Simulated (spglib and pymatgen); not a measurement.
Space group P6/mmm (No. 191); a = 5.684 Å, b = 5.684 Å, c = 9.168 Å, α = 90.00°, β = 90.00°, γ = 120.00°

```json
[
 {"atom": "Dy", "site": "1a", "symmetry": "6/mmm", "x": "0.0000", "y": "0.0000", "z": "0.0000"},
 {"atom": "Mn", "site": "6i", "symmetry": "2mm", "x": "0.5000", "y": "0.5000", "z": "0.2467"},
 {"atom": "Sn", "site": "2c", "symmetry": "-6m2", "x": "0.3333", "y": "0.6667", "z": "0.0000"},
 {"atom": "Sn", "site": "2d", "symmetry": "-6m2", "x": "0.3333", "y": "0.6667", "z": "0.5000"},
 {"atom": "Sn", "site": "2e", "symmetry": "6mm", "x": "0.0000", "y": "0.0000", "z": "0.3354"}
]
```

**Question.** Describe the stacking of atomic layers parallel to (101) and the surface mesh of an ideal cut.

**Answer.** Surface mesh 5.684 Å × 10.787 Å, angle 105.3°, area 59.15 Å². The stacking repeats (up to a lateral shift) every 4.337 Å. Layers (atoms within 0.1 Å grouped), per mesh:

```csv
layer,height (Å),atoms,gap to next (Å)
1,0.00,Sn2,0.36
2,0.37,Mn3,0.37
3,0.73,Sn,0.72
4,1.45,Dy,0.72
5,2.18,Sn,0.37
6,2.54,Mn3,0.36
7,2.90,Sn2,1.44
```

The structure is the DFT-relaxed one (GGA, GGA+U or r2SCAN) of Materials Project entry mp-1105051. Analysis: spglib and pymatgen, 0.01 Å.
